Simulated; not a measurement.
Reaction: CHNO (SMILES N=C=O) + H+ → CH2NO+ (SMILES N=C=[OH+]) (another site lies 17 kcal/mol lower at wB97M-V/def2-TZVPD)
Each species at its own B3LYP-D3(BJ)/def2-TZVP minimum, one conformer.

Total energies in hartree. Open shells are spin-unrestricted; no spin-orbit coupling. Cores are frozen in correlated methods. No relativity.

```tsv
species	HF/cc-pVTZ	CCSD(T)/cc-pVTZ	HF/cc-pVQZ	CCSD(T)/cc-pVQZ	CCSDT(Q)/cc-pVTZ
1: CHNO (SMILES N=C=O)	-167.82934	-168.43244	-167.84220	-168.48394	-168.43434
2: CH2NO+ (SMILES [OH+]=C=N)	-168.09751	-168.69526	-168.10966	-168.74438	-168.69687
```

Q: Work out the proton affinity (electronic), positive where energy is released in kJ/mol: take Hartree-Fock from cc-pVQZ, extrapolate the CCSD(T) correlation energy as X^-3 (X = 3, 4), and add CCSDT(Q) - CCSD(T) in cc-pVTZ. 1 hartree = 2625.5 kJ/mol.

A: 
Species 1: correlation (64·(-0.64174) - 27·(-0.60310))/37 = -0.66994; step -0.00190; E1 = -167.84220 + (-0.66994) + (-0.00190) = -168.51404
H+ has no electrons: E = 0
Species 2: correlation (64·(-0.63472) - 27·(-0.59775))/37 = -0.66170; step -0.00161; E2 = -168.10966 + (-0.66170) + (-0.00161) = -168.77297
+1·E1 -1·E2 = 0.25893 hartree = 679.8 kJ/mol.
